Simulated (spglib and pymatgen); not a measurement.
Er$_{2}$Si$_{2}$O$_{7}$ in C2/m

Space group C2/m (No. 12); a = 6.8032 Å, b = 8.8884 Å, c = 4.7235 Å, α = 90.00°, β = 101.97°, γ = 90.00°

```tsv
atom	site	symmetry	x	y	z
Er	4g	2	0.0000	0.3071	0.0000
Si	4i	m	0.2194	0.0000	0.4119
O	8j	1	0.2363	0.1507	0.2205
O	2c	2/m	0.5000	0.5000	0.5000
O	4i	m	0.1169	0.5000	0.2846
```

Question: List all atoms of the conventional cell.

Answer: 22 atoms, in fractional coordinates:

| atom | x | y | z |
|---|---|---|---|
| Er | 0.0000 | 0.3071 | 0.0000 |
| Er | 0.0000 | 0.6929 | 0.0000 |
| Er | 0.5000 | 0.1929 | 0.0000 |
| Er | 0.5000 | 0.8071 | 0.0000 |
| Si | 0.2194 | 0.0000 | 0.4119 |
| Si | 0.2806 | 0.5000 | 0.5881 |
| Si | 0.7194 | 0.5000 | 0.4119 |
| Si | 0.7806 | 0.0000 | 0.5881 |
| O | 0.2363 | 0.1507 | 0.2205 |
| O | 0.2363 | 0.8493 | 0.2205 |
| O | 0.2637 | 0.3493 | 0.7795 |
| O | 0.2637 | 0.6507 | 0.7795 |
| O | 0.7363 | 0.3493 | 0.2205 |
| O | 0.7363 | 0.6507 | 0.2205 |
| O | 0.7637 | 0.1507 | 0.7795 |
| O | 0.7637 | 0.8493 | 0.7795 |
| O | 0.0000 | 0.0000 | 0.5000 |
| O | 0.5000 | 0.5000 | 0.5000 |
| O | 0.1169 | 0.5000 | 0.2846 |
| O | 0.3831 | 0.0000 | 0.7154 |
| O | 0.6169 | 0.0000 | 0.2846 |
| O | 0.8831 | 0.5000 | 0.7154 |

Structure: Materials Project mp-7064, relaxed with DFT. (spglib and pymatgen; tolerance 0.01 Å.)
